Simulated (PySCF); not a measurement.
PySCF input for Al₄Li, SMILES [Al]12[Al]3[Al]4[Al]1[Li-]234 (connectivity only; charge and spin as stated), charge -1, multiplicity 1, PBE/pcSseg-1. The structure is a stationary point at ωB97X-D3(BJ)/def2-SVPD. A frequency run showed that this geometry is not a minimum.

```python
import numpy as np
from pyscf import gto, scf, dft
from pyscf.prop.nmr import rks as nmr

mol = gto.M(
    atom='''
    Al    1.26648651   -1.26648651   -0.12280872
    Al    1.26648652    1.26648651   -0.12280871
    Al   -1.26648651    1.26648651   -0.12280872
    Al   -1.26648652   -1.26648651   -0.12280871
    Li    0.00000000   -0.00000001    2.12868437
    ''',
    basis='pcSseg-1',
    charge=-1,
    spin=0,
    max_memory=1600,
    verbose=3,
)
mf = dft.RKS(mol, xc='pbe')
mf.grids.level = 3
mf.conv_tol = 1e-10
mf.max_cycle = 100
mf.kernel()
n = nmr.NMR(mf)
n.verbose = 2
n.max_cycle_cphf = 60
sigma = n.kernel()
print('atom   isotropic/ppm   span/ppm')
for i, s in enumerate(sigma):
    w = np.linalg.eigvalsh((s + s.T) / 2)
    print(f'{mol.atom_symbol(i):2s}{i + 1:3d} {w.mean():14.3f} {w[2] - w[0]:11.3f}')
```

Program output:

```
converged SCF energy = -976.697507710127
atom   isotropic/ppm   span/ppm
Al  1         81.518    1200.728
Al  2         81.518    1200.728
Al  3         81.518    1200.728
Al  4         81.518    1200.728
Li  5        110.677      24.135
```

The run converged.
